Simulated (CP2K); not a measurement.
The C K edge of trifluoromethylacetonitrile was computed by TDDFT (CP2K XAS_TDP, aug-cc-pVDZ, TDA) at these levels: PBE, PBEh(45%) and PBEh(45%) + GW2X. The first three lines of C2 (bonded to C and N) with a strength over 0.0015, energy in eV and strength:

```
run           first          second           third
  1  282.50 (0.052)  282.64 (0.056)  287.04 (0.006)
  2  289.21 (0.051)  289.35 (0.054)  293.75 (0.006)
  3  269.98 (0.015)  270.38 (0.036)  271.33 (0.004)
```

Question: Which run is which?

Run 1: PBEh(45%) (45 % exact exchange). Run 2: PBEh(45%) + GW2X (45 % exact exchange). Run 3: PBE (0 % exact exchange). Self-interaction lifts the core level, so the uncorrected lines rise with the share of exact exchange. The GW2X run keeps the spacings of its parent: 0.14 eV between the first two lines in run 2, 0.14 eV in run 1. Its shift is +6.71 eV, since the Kohn–Sham level at this share of exchange lies that far above the quasiparticle level.

Measured cost of this study's runs, whether or not they are used above (CP2K, core-level spectrum, C3H2F3N, 9 atoms, basis aug-cc-pVDZ), all on 2 threads of Arm Neoverse N1, shared host:

| level | runs | wall time |
| --- | --- | --- |
| PBEh(45%), all-electron | 2 | 52 s to 1.9 min each |
| PBE, all-electron | 1 | 87 s |

[Banner, clock and machine lines of the logs are left out without a mark of their own.]

[Logs are printed without paths, hosts, clocks, repeated set-up lines and the standing remarks that a program may print on its own settings, such as how far it seeks lower states.]

[Hosts, paths, dates, database ids (printed as entryN), source tags and the programs' standing remarks are cut or masked in the printed files.]
